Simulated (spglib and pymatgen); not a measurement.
Simulated powder pattern, Cu Kα, λ = 1.54184 Å (kinematic, ideal powder, no thermal factors, no anomalous dispersion; the 14 strongest lines at most, above 1 %, up to 2θ = 90°):

```tsv
2θ (°)	I/Imax (%)
12.85	16
29.32	38
31.74	66
31.97	24
32.28	37
33.11	100
35.58	81
38.18	68
38.44	77
51.47	24
53.94	20
54.55	21
55.89	18
57.51	18
```

### Question
To which candidate does the pattern belong?
A) SmBi, Fm-3m (No. 225), a = b = c = 6.4347 Å, α = β = γ = 90.00°
B) SmRh2, Fd-3m, origin choice 1 (No. 227), a = b = c = 7.5639 Å, α = β = γ = 90.00°
C) SmZn, Pm-3m (No. 221), a = b = c = 3.6238 Å, α = β = γ = 90.00°
D) Sm3Rh2, R-3, hexagonal axes (No. 148), a = b = 8.7401 Å, c = 16.6405 Å, α = β = 90.00°, γ = 120.00°

### Answer
D, Sm3Rh2, R-3, hexagonal axes (No. 148), a = b = 8.7401 Å, c = 16.6405 Å, α = β = 90.00°, γ = 120.00°

Other candidates: SmZn, DFT-relaxed, Materials Project mp-2165; SmBi, DFT-relaxed, Materials Project mp-22873; SmRh2, DFT-relaxed, Materials Project mp-840.

Structure: Materials Project mp-17391, relaxed with DFT. By spglib and pymatgen, symprec 0.01 Å.
